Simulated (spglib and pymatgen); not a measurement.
Space group Pnma (No. 62); a = 7.037 Å, b = 10.038 Å, c = 6.777 Å, α = β = γ = 90.00°

```json
[
 {"atom": "La", "site": "8d", "symmetry": "1", "x": "0.1465", "y": "0.0692", "z": "0.6722"},
 {"atom": "La", "site": "4c", "symmetry": ".m.", "x": "0.0764", "y": "0.2500", "z": "0.1316"},
 {"atom": "Co", "site": "4c", "symmetry": ".m.", "x": "0.1295", "y": "0.7500", "z": "0.4489"}
]
```

In the conventional cell, repeated periodically, the La atom at (0.0764, 0.2500, 0.1316) of the first cell is removed; no atom relaxes.

Q: Give the symmetry of the changed crystal and its independent sites.

A: Monoclinic, point group m (order 2, from 8), Pearson symbol mP15. Sites in one of the equivalent settings:

Space group Pm (No. 6); a = 6.7771 Å, b = 10.0379 Å, c = 7.0374 Å, α = 90.00°, β = 90.00°, γ = 90.00°

| atom | site | symmetry | x | y | z |
|---|---|---|---|---|---|
| La | 2c | 1 | 0.8278 | 0.3192 | 0.6465 |
| La | 2c | 1 | 0.1721 | 0.1808 | 0.3535 |
| La | 2c | 1 | 0.3278 | 0.1808 | 0.8535 |
| La | 2c | 1 | 0.6722 | 0.3192 | 0.1465 |
| La | 1a | m | 0.8684 | 0.0000 | 0.9236 |
| La | 1b | m | 0.3684 | 0.5000 | 0.5764 |
| La | 1a | m | 0.6316 | 0.0000 | 0.4236 |
| Co | 1b | m | 0.5511 | 0.5000 | 0.8705 |
| Co | 1a | m | 0.4489 | 0.0000 | 0.1295 |
| Co | 1a | m | 0.0511 | 0.0000 | 0.6295 |
| Co | 1b | m | 0.9489 | 0.5000 | 0.3705 |

The structure is the DFT-relaxed one (GGA, GGA+U or r2SCAN) of Materials Project entry mp-640095. Analysis: spglib and pymatgen, 0.01 Å.
